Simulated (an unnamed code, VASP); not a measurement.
# InSbPt: VASP beside the unnamed code

One calculation is typed for both programs; each brings its own data sets. How far apart do they land? The cell is generated by rule, not measured, and may not be a known phase. Of the first pair: The two relaxations start from unlike cells of this crystal (the structure described is the unnamed code's start), so only their ends are compared.

Calculated with the unnamed code; plane waves, with VASP 6.6.1 beside it; RPBE.

## Step 1: Set-up

The structure is hexagonal, space group P-6m2 (No. 187). The conventional cell has a = 3.815 Å, b = 3.815 Å, c = 3.641 Å, α = 90.00°, β = 90.00°, γ = 120.00°. Nearest to In lie 6 Pt at 2.86 Å and 6 Sb at 2.86 Å. Sb has 3 Pt at 2.20 Å and 6 In at 2.86 Å nearest. Nearest to Pt lie 3 Sb at 2.20 Å and 6 In at 2.86 Å. Farther neighbours are not listed.

## Step 2: VASP: relaxation of cell and atoms, RPBE, pair 1

The relaxed volume is the usual yardstick between codes: in a stiff, nearly cubic crystal its relative difference is about their pressure difference at one cell divided by the bulk modulus.

Lines of VASP's logs that name or quote its potential files are left out.

The input, INCAR:

```
SYSTEM = InSbPt
PREC = Accurate
ENCUT = 500
EDIFF = 1E-07
NELM = 120
ISMEAR = 0
SIGMA = 0.1
LREAL = .FALSE.
ALGO = Normal
GGA = RP
NBANDS = 20
LASPH = .TRUE.
LORBIT = 11
LWAVE = .FALSE.
LCHARG = .FALSE.
ISIF = 3
IBRION = 2
NSW = 80
EDIFFG = -0.005
GGA_COMPAT = .FALSE.
NELMIN = 4
KPAR = 2
```

The input, POSCAR:

```
InSbPt
1.0
    4.5668439337      0.0000001192      0.0000000000
   -2.2834212650      3.9550021422      0.0000000000
    0.0000000000      0.0000000000      4.1813657387
In Sb Pt
1 1 1
Direct
    0.0000000000      0.0000000000      0.0000000000
    0.6666664919      0.3333333333      0.5000000000
    0.3333332459      0.6666666667      0.5000000000
```

The input, KPOINTS:

```
Automatic mesh
0
Gamma
6 6 6
0 0 0
```

PAW data sets: In_d, Sb and Pt (PBE family, release 64).

On the command line:

```sh
$ mpirun -np 2 vasp_std
```

Numbers of over 12 decimals in the logs are rounded to 6 here.

Output:

```text
[banner, memory and clock lines left out]
running    2 mpi-ranks, on    1 nodes
 distrk:  each k-point on    1 cores,    2 groups
 distr:  one band on    1 cores,    1 groups

 POSCAR found type information on POSCAR InSbPt
 POSCAR found :  3 types and       3 ions
|                                                                             |
|               ----> ADVICE to this user running VASP <----                  |
|                                                                             |
|     You enforced a specific xc type in the INCAR file but a different       |
|     [... a line on the potential file left out ...]
|     I HOPE YOU KNOW WHAT YOU ARE DOING!                                     |
|                                                                             |

 LDA part: xc-table for (Slater+PW92), standard interpolation
 POSCAR, INCAR and KPOINTS ok, starting setup
 FFT: planning ... GRIDC
 FFT: planning ... GRID_SOFT
 FFT: planning ... GRID
 WAVECAR not read
 entering main loop
       N       E                     dE             d eps       ncg     rms          rms(c)
DAV:   1     0.208480041427E+03    0.20848E+03   -0.12127E+04  1128   0.144E+03
DAV:   2     0.476858400208E+01   -0.20371E+03   -0.19488E+03  1168   0.350E+02
DAV:   3    -0.113151971331E+02   -0.16084E+02   -0.15549E+02  1368   0.102E+02
DAV:   4    -0.118159192000E+02   -0.50072E+00   -0.49911E+00  1284   0.175E+01
DAV:   5    -0.118399060118E+02   -0.23987E-01   -0.23984E-01  1620   0.400E+00    0.650E+00
DAV:   6    -0.116992525626E+02    0.14065E+00   -0.27629E-01  1300   0.483E+00    0.356E+00
DAV:   7    -0.116547635096E+02    0.44489E-01   -0.14166E-01  1352   0.267E+00    0.134E+00
DAV:   8    -0.116473745337E+02    0.73890E-02   -0.46468E-02  1196   0.146E+00    0.320E-01
DAV:   9    -0.116473243078E+02    0.50226E-04   -0.21849E-03  1372   0.585E-01    0.129E-01
DAV:  10    -0.116473478766E+02   -0.23569E-04   -0.21120E-04  1280   0.989E-02    0.274E-02
DAV:  11    -0.116473492078E+02   -0.13313E-05   -0.33697E-05  1356   0.510E-02    0.847E-03
DAV:  12    -0.116473508476E+02   -0.16398E-05   -0.25197E-06  1240   0.111E-02    0.319E-03
DAV:  13    -0.116473505755E+02    0.27205E-06   -0.25515E-07  1204   0.447E-03    0.969E-04
DAV:  14    -0.116473505065E+02    0.69095E-07   -0.25235E-08   688   0.131E-03
   1 F= -.11647351E+02 E0= -.11643107E+02  d E =-.116474E+02
[...]
2 F= -.11647472E+02 E0= -.11643177E+02  d E =-.121695E-03
[...]
3 F= -.11647564E+02 E0= -.11643290E+02  d E =-.213980E-03
[...]
4 F= -.11647565E+02 E0= -.11643289E+02  d E =-.214036E-03
[...]
5 F= -.11647593E+02 E0= -.11643383E+02  d E =-.286760E-04
 ZBRENT: can't locate minimum, use default step
 trial-energy change:   -0.000029  1 .order   -0.000028   -0.000033   -0.000024
 step:   3.6926(harm=  3.7113)  dis= 0.00000  next Energy=   -11.647630 (dE=-0.654E-04)
 bond charge predicted
       N       E                     dE             d eps       ncg     rms          rms(c)
DAV:   1    -0.116488426522E+02   -0.12494E-02   -0.40020E-02  1260   0.178E+00    0.201E-01
DAV:   2    -0.116479574713E+02    0.88518E-03   -0.47678E-03  1216   0.565E-01    0.101E-01
DAV:   3    -0.116477549619E+02    0.20251E-03   -0.63073E-04  1284   0.222E-01    0.505E-02
DAV:   4    -0.116476772786E+02    0.77683E-04   -0.16469E-04  1612   0.142E-01    0.192E-02
DAV:   5    -0.116476738459E+02    0.34327E-05   -0.16601E-05  1464   0.364E-02    0.115E-02
DAV:   6    -0.116476728184E+02    0.10275E-05   -0.32944E-06  1568   0.159E-02    0.481E-03
DAV:   7    -0.116476727510E+02    0.67400E-07   -0.56314E-07   992   0.525E-03
   6 F= -.11647673E+02 E0= -.11643656E+02  d E =-.108208E-03
 curvature:  -1.94 expect dE=-0.508E-06 dE for cont linesearch -0.608E-07
 trial: gam= 0.02004 g(F)=  0.212E-41 g(S)=  0.262E-06 ort =-0.107E-05 (trialstep = 0.148E+01)
 search vector abs. value=  0.234E-06
 reached required accuracy - stopping structural energy minimisation
```

Hardware: 2 MPI ranks of Intel Xeon Platinum 8375C at 2.90GHz (Ice Lake), shared host.

Parts of OUTCAR (step 2):

```text
ion  position               nearest neighbor table
   1  0.000  0.000  0.000-   3 3.36   3 3.36   2 3.36   2 3.36   3 3.36   3 3.36   2 3.36   2 3.36
                             2 3.36   2 3.36   3 3.36   3 3.36
   2  0.667  0.333  0.500-   3 2.64   3 2.64   3 2.64   1 3.36   1 3.36   1 3.36   1 3.36   1 3.36
                             1 3.36
   3  0.333  0.667  0.500-   2 2.64   2 2.64   2 2.64   1 3.36   1 3.36   1 3.36   1 3.36   1 3.36
                             1 3.36

  LATTYP: Found a hexagonal cell.
 ALAT       =     4.5668439337
 C/A-ratio  =     0.9155919929

 Subroutine GETGRP returns: Found 12 space group operations
 (whereof 12 operations were pure point group operations)

The static configuration has the point symmetry D_3h.

 Found     28 irreducible k-points:

   k-points           NKPTS =     28   k-points in BZ     NKDIM =     28   number of bands    NBANDS=     20

   dimension x,y,z NGX =    36 NGY =   36 NGZ =   30
   dimension x,y,z NGXF=    72 NGYF=   72 NGZF=   60

   ENCUT  =  500.0 eV  36.75 Ry    6.06 a.u.   8.33  8.33  7.62*2*pi/ulx,y,z

   NELECT =      28.0000    total number of electrons

 k-points in reciprocal lattice and weights: Automatic mesh
   0.00000000  0.00000000  0.00000000       0.005
   0.16666667  0.00000000  0.00000000       0.028
   0.33333333  0.00000000  0.00000000       0.028
   0.50000000  0.00000000  0.00000000       0.014
   0.16666667  0.16666667  0.00000000       0.028
   0.33333333  0.16666667  0.00000000       0.056
   0.33333333  0.33333333  0.00000000       0.009
   0.00000000  0.00000000  0.16666667       0.009
   0.16666667  0.00000000  0.16666667       0.056
[...]
0.33333333  0.16666667  0.50000000       0.056
   0.33333333  0.33333333  0.50000000       0.009

 average (electrostatic) potential at core
       1 -94.0070       2 -85.9346       3 -66.2804

 E-fermi :   7.1849

 k-point     1 :       0.0000    0.0000    0.0000
  band No.  band energies     occupation
    ...
      9       3.3718      2.00000
     10       4.9847      2.00000
     11       4.9847      2.00000
     12       5.8830      2.00000
     13       6.0990      2.00000
     14       8.8660      0.00000
     15       8.8660      0.00000
     16       9.3670      0.00000
     17       9.8346      0.00000
     18       9.8347      0.00000
    ...

 k-point     2 :       0.1667    0.0000    0.0000
  band No.  band energies     occupation
    ...
     10       4.6138      2.00000
     11       4.9776      2.00000
     12       6.0449      2.00000
     13       6.5879      2.00000
     14       6.8038      2.00000
     15       7.5342      0.00000
     16       9.7976      0.00000
     17      11.3174      0.00000
     18      11.4912      0.00000
     19      12.7093      0.00000
    ...

 k-point     3 :       0.3333    0.0000    0.0000
  band No.  band energies     occupation
    ...
     10       4.2906      2.00000
     11       4.5551      2.00000
     12       4.9635      2.00000
     13       6.1299      2.00000
     14       6.7370      2.00000
     15       7.7414      0.00000
     16      10.3012      0.00000
     17      11.4226      0.00000
     18      12.1746      0.00000
     19      12.8397      0.00000
    ...

  Total       -0.0023064     -0.0023064     -0.0023745     -0.0000000     -0.0000000      0.0000000
  in kB       -0.0486731     -0.0486731     -0.0501106     -0.0000000     -0.0000000      0.0000000
  external PRESSURE =      -0.0491522 kB  Pullay stress =       0.0000000 kB

  energy-cutoff  :      500.00
  volume of cell :       75.92
      direct lattice vectors                 reciprocal lattice vectors
     4.570300305  0.000000120  0.000000000     0.218803999  0.126326532 -0.000000000
    -2.285149450  3.957995446  0.000000000    -0.000000007  0.252653142 -0.000000000
     0.000000000  0.000000000  4.196966316    -0.000000000 -0.000000000  0.238267340

 POSITION                                       TOTAL-FORCE (eV/Angst)
 -----------------------------------------------------------------------------------
      4.57030      0.00000      0.00000         0.000000     -0.000000     -0.000000
      2.28515      1.31933      2.09848        -0.000000      0.000000      0.000000
      0.00000      2.63866      2.09848         0.000000     -0.000000     -0.000000
 -----------------------------------------------------------------------------------
    total drift:                                0.000143     -0.000006     -0.000000

  FREE ENERGIE OF THE ION-ELECTRON SYSTEM (eV)
  ---------------------------------------------------
  free  energy   TOTEN  =       -11.6476727510 eV

  energy  without entropy=      -11.6396395406  energy(sigma->0) =      -11.64365615

 reached required accuracy - stopping structural energy minimisation

 total charge
# of ion       s       p       d       tot
------------------------------------------
    1        0.995   0.365   9.859  11.219
    2        1.155   1.155   0.067   2.377
    3        0.671   0.375   8.217   9.263
--------------------------------------------------
tot          2.821   1.895  18.143  22.859

[... 3 further parts left out ...]
```

CONTCAR:

```
InSbPt
   1.00000000000000
     4.5703003050494990    0.0000001199909172    0.0000000000000000
    -2.2851494495367355    3.9579954457038813    0.0000000000000000
     0.0000000000000000    0.0000000000000000    4.1969663163453710
  In              Sb              Pt
     1     1     1
Direct
     1.0000000000000000    0.0000000000000000    0.0000000000000000
     0.6666664919000027    0.3333333332999970    0.5000000000000000
     0.3333332459000005    0.6666666667000030    0.5000000000000000
```

## Step 3: unnamed code: relaxation of cell and atoms, RPBE, pair 1

The unnamed code runs on its default PAW (the set named soft_2) files.

Its own start cell and the same functional, mesh and smearing now go to the unnamed code, which takes its cutoff from its data sets.

The input, input.yaml:

```yaml
crystal:
  lattice:
    - [3.81454, 0.0, 0.0]
    - [-1.90727, 3.30349, 0.0]
    - [0.0, 0.0, 3.64064]
  atoms:
    - { symbol: In, position: [0.0, 0.0, 0.0] }
    - { symbol: Sb, position: [0.66666667, 0.33333333, 0.5] }
    - { symbol: Pt, position: [0.33333333, 0.66666667, 0.5] }
kpoints:
  mp_grid: { grid: [6, 6, 6] }
hamiltonian:
  xc: rpbe
scf:
  occupations: { method: gaussian, width: 0.1 }
output:
  forces: true
  stress: true
  eigenvalues: true
relax:
  adjacent_minimum: "off"
  f_tol: 0.05
  max_steps: 80
  cell: { stress_tol: 0.5 }
```

On the command line:

```sh
$ dft run input.yaml --threads 8 --pin off --max-ram 14336MiB --backend cpu --events-out ev --progress --plain --runs-dir out
```

Output:

```text
The last accepted step is kept in <dir> (removed where the run ends without a failure and the disk answers)
Engine: dft, aarch64-unknown-linux-gnu
Pseudopotentials: kind: paw
Pseudopotential: In, paw, valence charge 13, recommended cutoff 420 eV (normal), In.paw
Pseudopotential: Sb, paw, valence charge 15, recommended cutoff 420 eV (normal), Sb.paw
Pseudopotential: Pt, paw, valence charge 18, recommended cutoff 420 eV (normal), Pt.paw
Functional definition: RPBE
  parameter kappa = 0.804
  parameter beta = 0.066725
  exchange = rpbe_x(kappa = kappa, mu = beta*pi^2/3)
  correlation = pbe_c(beta = beta)
Crystal: 3 atoms, lattice volume = 45.877 Å³
Basis set: ecut = 420 eV, 889 PW (Γ), exchange–correlation on 54×54×50 points (8 copies of the dense FFT grid, shifted against one another)
Bands: 28, of which v1, the nominal top of the filled ones, is band 23 counted from 1 (22 counted from 0)
Symmetry: 12 space group operations
Space group: P-6m2 (ITA 187), of the structure as read, at distance tolerance 3.6e-5 Å
k-points: 28 of 216 (time reversal used)
Non-local potential: In, projectors of the file, l = 0: 2, l = 1: 2, l = 2: 2, l = 3: 2
Non-local potential: Sb, projectors of the file, l = 0: 2, l = 1: 2, l = 2: 2, l = 3: 2
Non-local potential: Pt, projectors of the file, l = 0: 3, l = 1: 2, l = 2: 2, l = 3: 1
PAW form: soft (Blöchl's): semilocal exchange-correlation on the pseudo side does not see the compensation charge
PAW frozen core: In, regenerated for the run's functional, and the local potential with it (the file was generated under x = pbe(κ = 0.804, μ = 0.219515), c = pbe(β = 0.066725))
PAW frozen core: Sb, regenerated for the run's functional, and the local potential with it (the file was generated under x = pbe(κ = 0.804, μ = 0.219515), c = pbe(β = 0.066725))
PAW frozen core: Pt, regenerated for the run's functional, and the local potential with it (the file was generated under x = pbe(κ = 0.804, μ = 0.219515), c = pbe(β = 0.066725))
PAW one-centre angular grid: In, 590 points (default); XC on 64 Gauss nodes
PAW one-centre angular grid: Sb, 590 points (default); XC on 64 Gauss nodes
PAW one-centre angular grid: Pt, 590 points (default); XC on 64 Gauss nodes
Initial density: superposition of atomic densities (neutral atoms: chi_scale 0, normalization atom), corrected by the library's trained network
Initial wavefunctions: pseudopotential atomic-orbital guess
Functional: x = rpbe, c = pbe(β = 0.066725)
SCF iter   1: F=—  HF=-24628.855668 eV  |F-HF|=—  |Δ(HF+E_count)|=         —  Δρ=5.92e-3  dr2=1.18e-2  ethr=1.77e-3  ⟨swp⟩=6.2  Hψ=3452  notcnv=0
preconditioner: auto → Kerker (q_TF=auto, 2.730 Å⁻¹)  [metal: Δε(μ)=0.071 eV  Ē_g=19.901 eV  σ=0.100 eV  W_gap=0.36  n_scr=20 (ndim 8)  ℏωp=33.8 eV  f_vac=0.000  D(μ)=0.88/eV (n_scr^D=2)]
SCF iter   2: F=—  HF=-24628.851667 eV  |F-HF|=—  |Δ(HF+E_count)|=   4.00e-3  Δρ=3.24e-3  dr2=3.90e-3  ethr=2.56e-5  ⟨swp⟩=2.9  Hψ=1599  notcnv=0
SCF iter   3: F=—  HF=-24628.850226 eV  |F-HF|=—  |Δ(HF+E_count)|=   1.44e-3  Δρ=8.36e-4  dr2=4.54e-4  ethr=8.47e-6  ⟨swp⟩=2.5  Hψ=1183  notcnv=0
SCF iter   4: F=—  HF=-24628.850149 eV  |F-HF|=—  |Δ(HF+E_count)|=   7.64e-5  Δρ=1.82e-4  dr2=1.24e-5  ethr=9.87e-7  ⟨swp⟩=2.1  Hψ=1016  notcnv=0
SCF iter   5: F=—  HF=-24628.850151 eV  |F-HF|=—  |Δ(HF+E_count)|=   1.42e-6  Δρ=4.70e-5  dr2=1.17e-6  ethr=2.69e-8  ⟨swp⟩=2.1  Hψ=1233  notcnv=0
SCF iter   6: F=—  HF=-24628.850150 eV  |F-HF|=—  |Δ(HF+E_count)|=   1.05e-7  Δρ=1.67e-5  dr2=1.54e-7  ethr=2.55e-9  ⟨swp⟩=2.0  Hψ=1286  notcnv=0
SCF iter   7: F=-24628.850150 eV  HF=-24628.850150 eV  |F-HF|=2.22e-9  |Δ(HF+E_count)|=   1.96e-8  Δρ=3.66e-6  dr2=7.34e-9  ethr=2.17e-10  ⟨swp⟩=7.1  Hψ=3396  notcnv=0
SCF 1 converged in 7 iterations: F = -24628.850150 eV  dr2 = 7.34e-9
  greatest PAW one-centre occupation: 1.000 electrons in one spin orbital (limit 2), on the Pt atom at site 2 (counted from 0), in its partial waves of l = 0
relax step   1: F+E_penalty+E_count = -24628.85015044 eV  Δ(F+E_penalty+E_count) = +0.000e0 eV  max|allowed force component| = 4.194e-16 eV/Å  Δτ_max = 0.0000 Å  P = +130.417 GPa  Ω = 45.877 Å³  (7 SCF iters, dr2 threshold 1.00e-7 eV, accepted)
[...]
relax step   7: F+E_penalty+E_count = -24636.42548201 eV  Δ(F+E_penalty+E_count) = -4.364e-2 eV  max|allowed force component| = 2.097e-16 eV/Å  Δτ_max = 0.0000 Å  P = +1.721 GPa  Ω = 74.181 Å³  energy of the carried Pulay correction = -9.553e-4 eV  (5 SCF iters, dr2 threshold 3.00e-7 eV, accepted)
[...]
relax step   8: F+E_penalty+E_count = -24636.43439250 eV  Δ(F+E_penalty+E_count) = -8.910e-3 eV  max|allowed force component| = 1.789e-16 eV/Å  Δτ_max = 0.0000 Å  P = +0.078 GPa  Ω = 76.021 Å³  energy of the carried Pulay correction = -1.687e-3 eV  (5 SCF iters, dr2 threshold 3.00e-7 eV, accepted)
[...]
relax step   9: F+E_penalty+E_count = -24636.43577481 eV  Δ(F+E_penalty+E_count) = -1.382e-3 eV  max|allowed force component| = 1.727e-16 eV/Å  Δτ_max = 0.0000 Å  P = +0.053 GPa  Ω = 76.021 Å³  stress off target by 5.68e-2 GPa  SCF on the basis re-selected at this cell (its energy is not comparable with the rows above)  (5 SCF iters)
basis re-selected at this cell: Δ(F+E_penalty+E_count) = -1.382e-3 eV, ΔP = -0.025 GPa vs the last step (what re-selecting the basis moved, of the pressure what is left beyond the Pulay correction that the steps carried, after the strain that the cell walked since its last selection, with what the two solves' SCF thresholds leave and, on support functions, any second-order correction that the steps lacked; it is no m [...]
SCF converged after 5 iterations
Free energy (F): -24636.435775 eV
Harris-Foulkes:  -24636.435775 eV  (|F-HF|=4.84e-10)
Internal energy: -24636.427757 eV  (E = F + TS)
E sigma→0 (E₀):  -24636.431766 eV
Entropy (-TS):   -0.008018 eV (-2.673 meV/atom)
Fermi energy:    11.638081 eV
--- Per-component energies (eV) ---
  E_band       = -471.764054
  E_kinetic    = 1085.535980
  E_local      = -4972.027016  (includes V_loc(G=0)·N_el)
  E_nonlocal   = 929.342483
  E_hartree    = 2033.553570
  E_xc         = -615.903218
  E_vxc        = -496.553302  (∫ρ·V_xc dr)
  E_paw        = -18214.697995  (= ΣΔE_a)
  E_vpaw       = -1085.169914  (= ΣTr[D̂ρ^β])
  E_aug_tail   = 0.000225  (compensation charges beyond the density's cutoff)
  E_ewald      = -4882.252000
  E_core_change = 0.020214  (= ΣΔE_core)
  E_smearing   = -0.008018  (= −TS)
  E_closure    = -0.000000  (closes the sum)
  Σ components = -24636.435775   (vs F -24636.435775, Δ=0.00e0)
--- Forces (eV/Å), atoms counted from 1 ---
  atom   1  In    -0.00000000     0.00000000     0.00000000
  atom   2  Sb     0.00000000     0.00000000     0.00000000
  atom   3  Pt     0.00000000    -0.00000000    -0.00000000
  max |Σ_I F_I| component: 2.96e-16 eV/Å
--- Stress (GPa, compression-positive) ---
        0.056755       0.000000       0.000000
        0.000000       0.056755       0.000000
        0.000000       0.000000       0.045072
  P = ⅓ Tr σ = 0.0529 GPa (0.529 kbar)
--- Band table (eV; the first three rows and the last of 28) ---
  k-point 0: bands = [... 19 lower, 9.4343, 10.3541, 10.5343, 13.3143, 13.3143, 13.8216, 14.2813, 14.2813, ... 1 higher]
  k-point 1: bands = [... 19 lower, 9.3570, 9.9301, 11.1181, 13.4502, 13.4502, 14.4439, 14.4439, 14.4545, ... 1 higher]
  k-point 2: bands = [... 19 lower, 9.2157, 9.9835, 11.8190, 13.7007, 13.7007, 14.4605, 14.8593, 14.8593, ... 1 higher]
  k-point 27: bands = [... 19 lower, 8.6313, 9.6467, 10.3098, 10.6603, 11.0669, 11.1300, 17.3470, 17.8874, ... 1 higher]
--- Relaxed structure (7 steps of the walk, 7 accepted, 2 SCFs on fresh bases) ---
  F+E_penalty+E_count = -24636.43577481 eV   max|allowed force component| = 1.727e-16 eV/Å   (the final SCF, on the basis selected at the relaxed cell)
  cell:  # Å, volume = 76.0215 Å³
    - [4.574743, 0.0, 0.0]
    - [-2.287371, 3.961843, 0.0]
    - [0.0, 0.0, 4.194424]
  atoms:
    - { symbol: In, position: [0, 0, 0.0] }
    - { symbol: Sb, position: [0.666667, 0.333333, 0.5] }
    - { symbol: Pt, position: [0.333333, 0.666667, 0.5] }
```

Elapsed: 6.1 s, on 8 threads of Arm Neoverse V2, shared host; peak memory 0.47 GiB.

The column dr2 measures how far the density is from self-consistency, as an energy; F and HF (Harris–Foulkes) agree once it is small.

## Step 4: Side by side

Known differences besides the potentials themselves: the data sets hold 46 valence electrons in the unnamed code (on its default PAW (the set named soft_2) files) and 28 in VASP; the cutoff is 420 eV in the unnamed code and 500 eV in VASP; the unnamed code makes its cores anew for this functional, VASP keeps those of its PBE data sets; the unnamed code adds a Pulay correction to the stress that steers its cell, VASP none. Total energies have different zeros and are not compared.

Compared:

```tsv
quantity	unnamed code	VASP	difference
volume (Å³)	76.02	75.92	+0.13 %
edge a after relaxation, in the typed setting (Å)	4.575	4.570	+0.10 %
edge c after relaxation, in the typed setting (Å)	4.194	4.197	-0.06 %
```

(Part 1 of 2 ends here.)

[Lines on the potential files, build, host, timing and source positions are cut from VASP's logs without a mark.]

[Logs are printed without paths, hosts, clocks, repeated set-up lines and the standing remarks that a program may print on its own settings, such as how far it seeks lower states.]

[Hosts, paths, dates, database ids (printed as entryN), source tags and the programs' standing remarks are cut or masked in the printed files.]

[VASP runs that did not converge can be left out without a line of their own.]
